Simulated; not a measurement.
Si, cell Si64, held well above this temperature first, below the measured melting point of 1687 K (tabulated, unchecked) (supercooled) [in the run: it was liquid; mean temperature 1538 K (target 1520 K); density 2.58 g/cm³; mean pressure 0.6 GPa against a target of 0; one k-point, which a denser mesh shifts by 0.1 GPa in pressure and 0.11 eV/Å in forces].  Bonds are counted up to Si-Si 3.18 Å.

Q: What distribution of Si-Si-Si angles does PBE give?

A: mean 99°, standard deviation 32°.
```json
[
 {"angle (°)": "1.5", "p (1/°)": "0.0000"},
 {"angle (°)": "4.5", "p (1/°)": "0.0000"},
 {"angle (°)": "7.5", "p (1/°)": "0.0000"},
 {"angle (°)": "10.5", "p (1/°)": "0.0000"},
 {"angle (°)": "13.5", "p (1/°)": "0.0000"},
 {"angle (°)": "16.5", "p (1/°)": "0.0000"},
 {"angle (°)": "19.5", "p (1/°)": "0.0000"},
 {"angle (°)": "22.5", "p (1/°)": "0.0000"},
 {"angle (°)": "25.5", "p (1/°)": "0.0000"},
 {"angle (°)": "28.5", "p (1/°)": "0.0000"},
 {"angle (°)": "31.5", "p (1/°)": "0.0000"},
 {"angle (°)": "34.5", "p (1/°)": "0.0000"},
 {"angle (°)": "37.5", "p (1/°)": "0.0000"},
 {"angle (°)": "40.5", "p (1/°)": "0.0001"},
 {"angle (°)": "43.5", "p (1/°)": "0.0013"},
 {"angle (°)": "46.5", "p (1/°)": "0.0045"},
 {"angle (°)": "49.5", "p (1/°)": "0.0083"},
 {"angle (°)": "52.5", "p (1/°)": "0.0105"},
 {"angle (°)": "55.5", "p (1/°)": "0.0110"},
 {"angle (°)": "58.5", "p (1/°)": "0.0107"},
 {"angle (°)": "61.5", "p (1/°)": "0.0100"},
 {"angle (°)": "64.5", "p (1/°)": "0.0093"},
 {"angle (°)": "67.5", "p (1/°)": "0.0090"},
 {"angle (°)": "70.5", "p (1/°)": "0.0092"},
 {"angle (°)": "73.5", "p (1/°)": "0.0091"},
 {"angle (°)": "76.5", "p (1/°)": "0.0097"},
 {"angle (°)": "79.5", "p (1/°)": "0.0100"},
 {"angle (°)": "82.5", "p (1/°)": "0.0103"},
 {"angle (°)": "85.5", "p (1/°)": "0.0104"},
 {"angle (°)": "88.5", "p (1/°)": "0.0104"},
 {"angle (°)": "91.5", "p (1/°)": "0.0107"},
 {"angle (°)": "94.5", "p (1/°)": "0.0106"},
 {"angle (°)": "97.5", "p (1/°)": "0.0105"},
 {"angle (°)": "100.5", "p (1/°)": "0.0101"},
 {"angle (°)": "103.5", "p (1/°)": "0.0101"},
 {"angle (°)": "106.5", "p (1/°)": "0.0098"},
 {"angle (°)": "109.5", "p (1/°)": "0.0093"},
 {"angle (°)": "112.5", "p (1/°)": "0.0091"},
 {"angle (°)": "115.5", "p (1/°)": "0.0088"},
 {"angle (°)": "118.5", "p (1/°)": "0.0085"},
 {"angle (°)": "121.5", "p (1/°)": "0.0081"},
 {"angle (°)": "124.5", "p (1/°)": "0.0078"},
 {"angle (°)": "127.5", "p (1/°)": "0.0075"},
 {"angle (°)": "130.5", "p (1/°)": "0.0069"},
 {"angle (°)": "133.5", "p (1/°)": "0.0068"},
 {"angle (°)": "136.5", "p (1/°)": "0.0066"},
 {"angle (°)": "139.5", "p (1/°)": "0.0063"},
 {"angle (°)": "142.5", "p (1/°)": "0.0057"},
 {"angle (°)": "145.5", "p (1/°)": "0.0054"},
 {"angle (°)": "148.5", "p (1/°)": "0.0050"},
 {"angle (°)": "151.5", "p (1/°)": "0.0048"},
 {"angle (°)": "154.5", "p (1/°)": "0.0043"},
 {"angle (°)": "157.5", "p (1/°)": "0.0037"},
 {"angle (°)": "160.5", "p (1/°)": "0.0033"},
 {"angle (°)": "163.5", "p (1/°)": "0.0029"},
 {"angle (°)": "166.5", "p (1/°)": "0.0023"},
 {"angle (°)": "169.5", "p (1/°)": "0.0019"},
 {"angle (°)": "172.5", "p (1/°)": "0.0013"},
 {"angle (°)": "175.5", "p (1/°)": "0.0008"},
 {"angle (°)": "178.5", "p (1/°)": "0.0003"}
]
```
